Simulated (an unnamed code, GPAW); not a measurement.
# Screening of a field by 1T-SbTeCl bilayer, AA

Aim: the dipole that a field along the normal induces in 1T-SbTeCl bilayer, AA.

Program: GPAW 26.7.0 and the unnamed code. Level of theory: unnamed-code plane waves; layer without images along its normal, relaxation of atoms and in-plane cell, with D3(BJ) dispersion, in the first sound run; inputs show where later runs differ. Results are calculated unless marked as measured.

This is a report of a sequence of runs, with most program output left out.

### 1. The starting structure

The cell holds 6 atoms: 2 Cl, 2 Sb and 2 Te. Its edges and angles: a = 4.120 Å, b = 4.120 Å, c = 22.958 Å, α = 90.0°, β = 90.0°, γ = 120.0°. Regions: layer 1: 1T-SbTeCl, 3 atoms (1 Cl, 1 Sb and 1 Te); layer 2: 1T-SbTeCl, 3 atoms (1 Cl, 1 Sb and 1 Te). Vacuum lies along c.

### 2. Relaxation

Forces are removed first; all later runs use this geometry.

Input file input.yaml:

```yaml
crystal:
  lattice:
    - [4.12, 0.0, 0.0]
    - [-2.06, 3.5680246636, 0.0]
    - [0.0, 0.0, 22.9578704727]
  atoms:
    - { symbol: Cl, position: [0.6666666667, 0.3333333333, 0.3049063287] }
    - { symbol: Sb, position: [0.0, 0.0, 0.3565933529] }
    - { symbol: Te, position: [0.3333333333, 0.6666666667, 0.4303071249] }
    - { symbol: Cl, position: [0.6666666667, 0.3333333333, 0.5696928751] }
    - { symbol: Sb, position: [0.0, 0.0, 0.6213798995] }
    - { symbol: Te, position: [0.3333333333, 0.6666666667, 0.6950936713] }
  periodic: [true, true, false]
kpoints:
  mp_grid: { grid: [9, 9, 1] }
hamiltonian:
  xc: pbe
  dispersion: d3bj
scf:
  occupations: { method: fermi_dirac, width: 0.05 }
relax:
  f_tol: 0.01
  max_steps: 90
  cell: {}
```

On the command line:

```bash
$ dft run input.yaml --threads 4 --pin off --max-ram 8192MiB --backend cpu --events-out ev --progress --plain --runs-dir out
```

Elapsed: 27 s, on 4 threads of Intel Xeon Platinum 8559C (Emerald Rapids), shared host; peak memory 1.2 GiB.

The steps of the relaxation:

```csv
step,energy less that of the first step (eV),largest force component (eV/Å),volume (Å³)
1,0.0000,1.8332,613.23
2,-0.7354,0.4494,626.16
3,-0.7945,0.1374,618.94
4,-0.7966,0.0140,620.38
5,-0.7966,0.0016,620.08
6*,-0.7969,0.0016,620.08
```

Relaxation steps marked * repeat the geometry before them on a plane-wave basis chosen anew for their cell, so energy and pressure can jump there.

The run keeps the 6 symmetry operations that it works with, so distortions that break them were not tested.

```csv
cell as run,before,after,change
a (Å),4.120,4.143,+0.6 %
b (Å),4.120,4.143,+0.6 %
```

The atoms that moved most (Å, along periodic axes as changes of fractional coordinates times the final cell, across vacuum about the mean position):

```csv
atom,dx,dy,dz,length
Cl1,0.000,0.000,-0.398,0.398
Te6,0.000,0.000,0.276,0.276
Sb5,0.000,0.000,0.220,0.220
Cl4,0.000,0.000,-0.187,0.187
Te3,0.000,0.000,0.073,0.073
Sb2,0.000,0.000,0.016,0.016
```

The relaxed structure:

```xyz
6
Lattice="4.1429 0.0000 0.0000 -2.0715 3.5879 0.0000 0.0000 0.0000 41.7157" Properties=species:S:1:pos:R:3
Cl    2.0715    1.1960    6.6018
Sb    0.0000    0.0000    8.2024
Te    0.0000    2.3919    9.9515
Cl    2.0715    1.1960   12.8921
Sb    0.0000    0.0000   14.4859
Te    0.0000    2.3919   16.2342
```

Numbers from this step:

```
free energy         : -29092.3050 eV
gap by band count   : 0.6031 eV
symmetry operations : 6
```

The relaxation lowered the energy of the cell by 0.797 eV.

### 3. The slab's potential

The work function is the vacuum plateau of the electrostatic potential less the Fermi level; a dipole layer lets the two faces have plateaus of their own.

This step: GPAW, PAW setups; slab in vacuum (GPAW 26.7.0).

The cell differs from the one that the last finished run ended in (c 41.716 → 23.632 Å).

Input file run.py:

```python
import json
import numpy as np
from ase import Atoms
from gpaw import GPAW, PW

slab = Atoms(
    ['Cl', 'Sb', 'Te', 'Cl', 'Sb', 'Te'],
    positions=[
        [2.07147, 1.19597, 7.00000],
        [0.00000, -0.00000, 8.60061],
        [-0.00000, 2.39193, 10.34969],
        [2.07147, 1.19597, 13.29034],
        [0.00000, 0.00000, 14.88408],
        [-0.00000, 2.39193, 16.63244]],
    cell=[[4.14295, 0.0, -0.0], [-2.07147, 3.5879, 0.0], [-0.0, 0.0, 23.6324]],
    pbc=[True, True, False])

slab.calc = GPAW(mode=PW(400), xc='PBE', kpts={'size': (9, 9, 1), 'gamma': True},
                 occupations={'name': 'fermi-dirac', 'width': 0.05}, nbands='140%',
                 convergence={'density': 1e-05}, maxiter=200,
                 poissonsolver={'dipolelayer': 'xy'},
                 symmetry={'tolerance': 1e-3}, txt='slab.txt')
result = {}
energy = slab.get_potential_energy()
fermi = slab.calc.get_fermi_level()
v = slab.calc.get_electrostatic_potential().mean((0, 1)) - fermi
n = slab.calc.get_pseudo_density().mean((0, 1))
L = slab.cell[2, 2]
z = np.arange(len(v)) * L / len(v)
low, high = slab.positions[:, 2].min(), slab.positions[:, 2].max()
below, above = np.interp([low - 4.8, high + 4.8], z, v)
slopes = [np.interp(x, z, np.gradient(v, z)) for x in (low - 4.8, high + 4.8)]
eps = np.array([[slab.calc.get_eigenvalues(k, s) for k in range(len(slab.calc.get_ibz_k_points()))]
                for s in range(slab.calc.get_number_of_spins())]) - fermi
top, bottom = eps[eps < 0].max(), eps[eps > 0].min()
dipole = slab.get_dipole_moment()[2]
print(f'energy {energy:.4f} eV, Fermi level {fermi:.4f} eV, dipole {dipole:.5f} e A')
print(f'potential 4.8 A off the faces, from the Fermi level: lower {below:.4f} eV, upper {above:.4f} eV')
print(f'slope of the potential there: lower {slopes[0]:.5f}, upper {slopes[1]:.5f} eV/A')
print(f'nearest levels on the mesh: {top:.4f} and {bottom:.4f} eV')
print('magnetic moment', round(slab.get_magnetic_moment(), 3))
result.update(energy=energy, fermi=fermi, dipole=dipole, below=below, above=above, slopes=slopes, edges=[top, bottom],
              z=z.tolist(), v=v.tolist(), n=n.tolist(), positions=slab.positions.tolist(),
              forces=slab.get_forces(apply_constraint=False).tolist(), moments=slab.get_magnetic_moments().tolist())
json.dump(result, open('result.json', 'w'))
```

On the command line:

```bash
$ OMP_NUM_THREADS=1 OPENBLAS_NUM_THREADS=1 python run.py
```

Numbers from this step:

* dipole along the normal: 0.1876 e·Å
* levels nearest the Fermi level on the mesh: -0.3501, 0.2391 eV from the Fermi level
* upper work function: 4.045 eV
* lower work function: 6.336 eV
* upper ionisation energy: 4.395 eV

Electrostatic potential energy of an electron (without an applied field's), less the Fermi level, planar mean against z:

z (Å), electrostatic potential energy of an electron (without an applied field's), less the Fermi level, planar mean (eV) and a bar from the least value:
```
      0.0        5.2 ############################
      0.5        6.3 ##############################
      1.0        6.3 ##############################
      1.5        6.3 ##############################
      2.0        6.3 ##############################
      2.5        6.3 ##############################
      3.0        6.3 ##############################
      3.5        6.3 ##############################
      4.0        6.3 ##############################
      4.5        6.3 ##############################
      5.0        6.3 ##############################
      5.5        6.1 ##############################
      6.0        5.2 ############################
      6.5        0.7 ######################
      7.0       -8.5 ########
      7.5       -2.1 ##################
      8.0       -4.0 ###############
      8.5      -12.7 ##
      9.0       -8.4 ########
      9.5       -3.4 ################
     10.0       -9.5 #######
     10.5      -12.5 ##
     11.0       -2.1 ##################
     11.5        3.1 #########################
     12.0        4.3 ###########################
     12.5        2.8 #########################
     13.0       -4.9 ##############
     13.5       -7.8 #########
     14.0       -2.6 #################
     14.5       -9.1 #######
     15.0      -13.8 
     15.5       -6.0 ############
     16.0       -5.9 ############
     16.5      -14.1 
     17.0       -9.2 #######
     17.5       -0.1 #####################
     18.0        3.0 #########################
     18.5        3.8 ##########################
     19.0        4.0 ###########################
     19.5        4.0 ###########################
     20.0        4.0 ###########################
     20.5        4.0 ###########################
     21.0        4.0 ###########################
     21.5        4.0 ###########################
     22.0        4.0 ###########################
     22.5        4.0 ###########################
     23.0        4.0 ###########################
     23.5        4.8 ############################
```

The pseudo valence density, planar mean oscillates, so the rows of the table below give means over windows of 1 Å about each position, cut where the curve ends. Its maxima inside the range that stand out by 2 % of the span (Å: e/Å³): 7.4: 0.351, 8.7: 1.06, 10.8: 0.214, 13.5: 0.348, 15.0: 1.02, 17.1: 0.221. Its minima: 7.8: 0.280, 10.3: 0.0859, 12.0: 0.0477, 14.1: 0.284, 16.7: 0.0855.

Pseudo valence density, planar mean against z; means over each step:

```csv
z (Å),"pseudo valence density, planar mean (e/Å³)"
3,5.7e-6
4,1.4e-4
5,0.00381
6,0.0950
7,0.317
8,0.465
9,0.606
10,0.205
11,0.163
12,0.0709
13,0.276
14,0.348
15,0.735
16,0.259
17,0.163
18,0.0573
19,0.00405
20,2.5e-4
21,1.5e-5
```

Force by atom:

```csv
atom,x (eV/Å),y (eV/Å),z (eV/Å),size
Cl1,0.0000,0.0000,-0.0601,0.0601
Sb2,0.0000,0.0000,-0.0442,0.0442
Te3,0.0000,0.0000,-0.0587,0.0587
Cl4,0.0000,0.0000,0.0179,0.0179
Sb5,0.0000,0.0000,0.0707,0.0707
Te6,0.0000,0.0000,0.0743,0.0743
```

The layer is gapped, so the Fermi level lies somewhere inside the gap, set by smearing and numerics, and these work functions are no property of the material; the band edges below the vacuum level are. The potential is flat to 1.7e-4 eV/Å where it is read, so the vacuum is wide enough. The geometry is the other program's minimum (found with a dispersion term); here the largest force on a free atom is 0.074 eV/Å.

### 4. Field on

A uniform field along the normal polarises the slab; the atoms stay fixed, so this is the electronic response alone.

run.py, as its differences from that of step 3:

```diff
@@ -4,2 +4,3 @@
 from gpaw import GPAW, PW
+from gpaw.external import ConstantElectricField
 
@@ -21,2 +22,3 @@
                  poissonsolver={'dipolelayer': 'xy'},
+                 external=ConstantElectricField(-0.2, [0, 0, 1]),
                  symmetry={'tolerance': 1e-3}, txt='slab.txt')
```

Numbers from this step:

```yaml
dipole_along_the_normal: 0.01133 e·Å
levels_nearest_the_fermi_level_on_the_mesh: -0.2790, 0.1678 eV from the Fermi level
potential_below_the_slab_the_applied_field_s_own_ramp_left_out: 5.322 eV from the Fermi level
potential_above_the_slab_the_applied_field_s_own_ramp_left_out: 5.184 eV from the Fermi level
```

The electrostatic potential energy of an electron (without an applied field's), less the Fermi level, planar mean oscillates, so the rows of the table below give means over windows of 1.85 Å about each position, cut where the curve ends. Its maxima inside the range that stand out by 2 % of the span (Å: eV): 7.7: -2.05, 9.5: -3.73, 12.0: 4.31, 13.9: -2.16, 15.7: -3.72. Its minima: 7.1: -9.37, 8.7: -13.8, 10.3: -14.1, 13.3: -9.62, 14.9: -13.8, 16.7: -13.9.

The electrostatic potential energy of an electron (without an applied field's), less the Fermi level, planar mean by z; means over each step:

```csv
z (Å),"electrostatic potential energy of an electron (without an applied field's), less the Fermi level, planar mean (eV)"
0.93,5.31
2.78,5.32
4.63,5.28
6.48,-1.17
8.33,-7.65
10.18,-7.74
12.03,2.50
13.88,-6.45
15.73,-8.74
17.58,-1.03
19.43,5.13
21.28,5.18
23.13,5.19
```

Force by atom:

```csv
atom,x (eV/Å),y (eV/Å),z (eV/Å),size
Cl1,0.0000,0.0000,-0.0163,0.0163
Sb2,0.0000,0.0000,-0.0966,0.0966
Te3,0.0000,0.0000,-0.0494,0.0494
Cl4,0.0000,0.0000,0.0421,0.0421
Sb5,0.0000,0.0000,0.0322,0.0322
Te6,0.0000,0.0000,0.0828,0.0828
```

The dipole is now 0.0113 e Å, against 0.19 in the run without a field.

### 5. In a field

run.py, as its differences from that of step 4:

```diff
@@ -22,3 +22,3 @@
                  poissonsolver={'dipolelayer': 'xy'},
-                 external=ConstantElectricField(-0.2, [0, 0, 1]),
+                 external=ConstantElectricField(-0.1, [0, 0, 1]),
                  symmetry={'tolerance': 1e-3}, txt='slab.txt')
```

This step gave:

```
dipole along the normal                                         : 0.1000 e·Å
levels nearest the Fermi level on the mesh                      : -0.3130, 0.2021 eV from the Fermi level
potential below the slab, the applied field's own ramp left out : 5.830 eV from the Fermi level
potential above the slab, the applied field's own ramp left out : 4.612 eV from the Fermi level
```

The electrostatic potential energy of an electron (without an applied field's), less the Fermi level, planar mean oscillates, so the rows of the table below give means over windows of 1 Å about each position, cut where the curve ends. Its maxima inside the range that stand out by 2 % of the span (Å: eV): 2.2: 5.83, 7.7: -1.68, 9.5: -3.53, 12.0: 4.29, 13.9: -2.33, 15.7: -4.07. Its minima: 7.1: -8.95, 8.7: -13.5, 10.3: -13.9, 13.3: -9.74, 14.9: -14.1, 16.7: -14.3.

The electrostatic potential energy of an electron (without an applied field's), less the Fermi level, planar mean by z; means over each step:

```csv
z (Å),"electrostatic potential energy of an electron (without an applied field's), less the Fermi level, planar mean (eV)"
0,5.60
1,5.83
2,5.83
3,5.83
4,5.83
5,5.77
6,4.16
7,-5.50
8,-5.64
9,-8.62
10,-9.22
11,-3.24
12,3.87
13,-4.21
14,-4.48
15,-11.1
16,-7.10
17,-8.12
18,3.15
19,4.52
20,4.61
21,4.61
22,4.61
23,4.66
```

Force by atom:

```csv
atom,x (eV/Å),y (eV/Å),z (eV/Å),size
Cl1,0.0000,0.0000,-0.0379,0.0379
Sb2,0.0000,0.0000,-0.0715,0.0715
Te3,0.0000,0.0000,-0.0531,0.0531
Cl4,0.0000,0.0000,0.0340,0.0340
Sb5,0.0000,0.0000,0.0504,0.0504
Te6,0.0000,0.0000,0.0787,0.0787
```

The dipole is now 0.100 e Å, against 0.19 in the run without a field.

### 6. In a field

run.py, as its differences from that of step 5:

```diff
@@ -22,3 +22,3 @@
                  poissonsolver={'dipolelayer': 'xy'},
-                 external=ConstantElectricField(-0.1, [0, 0, 1]),
+                 external=ConstantElectricField(-0.05, [0, 0, 1]),
                  symmetry={'tolerance': 1e-3}, txt='slab.txt')
```

### 7. Field on

run.py, as its differences from that of step 6:

```diff
@@ -22,3 +22,3 @@
                  poissonsolver={'dipolelayer': 'xy'},
-                 external=ConstantElectricField(-0.05, [0, 0, 1]),
+                 external=ConstantElectricField(0.05, [0, 0, 1]),
                  symmetry={'tolerance': 1e-3}, txt='slab.txt')
```

The electrostatic potential energy of an electron (without an applied field's), less the Fermi level, planar mean by z:

```csv
z (Å),"electrostatic potential energy of an electron (without an applied field's), less the Fermi level, planar mean (eV)"
0.0,5.18
0.5,6.59
1.0,6.59
1.5,6.59
2.0,6.59
2.5,6.59
3.0,6.59
3.5,6.59
4.0,6.59
4.5,6.58
5.0,6.55
5.5,6.38
6.0,5.49
6.5,0.919
7.0,-8.29
7.5,-1.92
8.0,-3.79
8.5,-12.5
9.0,-8.24
9.5,-3.25
10.0,-9.46
10.5,-12.4
11.0,-2.10
11.5,3.13
12.0,4.25
12.5,2.80
13.0,-4.94
13.5,-7.87
14.0,-2.67
14.5,-9.18
15.0,-14.0
15.5,-6.16
16.0,-6.06
16.5,-14.3
17.0,-9.39
17.5,-0.351
18.0,2.71
18.5,3.51
19.0,3.70
19.5,3.75
20.0,3.76
20.5,3.76
21.0,3.76
21.5,3.76
22.0,3.76
22.5,3.76
23.0,3.76
23.5,4.63
```

### 8. In a field

run.py, as its differences from that of step 7:

```diff
@@ -22,3 +22,3 @@
                  poissonsolver={'dipolelayer': 'xy'},
-                 external=ConstantElectricField(0.05, [0, 0, 1]),
+                 external=ConstantElectricField(0.1, [0, 0, 1]),
                  symmetry={'tolerance': 1e-3}, txt='slab.txt')
```

(Part 1 of 2 ends here.)

[Logs are printed without paths, hosts, clocks, repeated set-up lines and the standing remarks that a program may print on its own settings, such as how far it seeks lower states.]

[Hosts, paths, dates, database ids (printed as entryN), source tags and the programs' standing remarks are cut or masked in the printed files.]
